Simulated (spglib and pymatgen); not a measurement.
Film: La(AsIr)2, P4/nmm, origin choice 1 (No. 129), a = b = 4.3204 Å, c = 10.0234 Å, α = β = γ = 90.00°.

Substrate: Cu, Fm-3m (No. 225), a = b = c = 3.5774 Å, α = β = γ = 90.00°; face (110).

**Question.** Find a small coincidence cell for low-index faces of La(AsIr)2 on Cu (110), and its misfit.

**Answer.** Several could match; the one computed here: lattice matching after Zur and McGill, cells up to 250 Å², about 3 % in length and 1 % in angle, strain as put on the film; geometry alone, chemistry at the interface ignored.

```
film face  film meshes  substrate meshes  area (Å²)  side 1 (Å)  side 2 (Å)  angle (°)  strain 1 (%)  strain 2 (%)
---------  -----------  ----------------  ---------  ----------  ----------  ---------  ------------  ------------
(001)                7                15      135.7        4.38       30.98       90.0          +1.4          +2.4
(100)                3                15      135.7        4.38       30.98       90.0          +1.4          +3.0
(110)                3                20      181.0       10.12       17.89       90.0          +0.9          -2.4
(101)                3                15      135.7       10.73       12.65       90.0          -1.7          -2.4
```

Cu: Coordinates from mp-30 of the Materials Project (computed, not measured).

Coordinates from mp-1078889 of the Materials Project (computed, not measured). (spglib and pymatgen; tolerance 0.01 Å.)
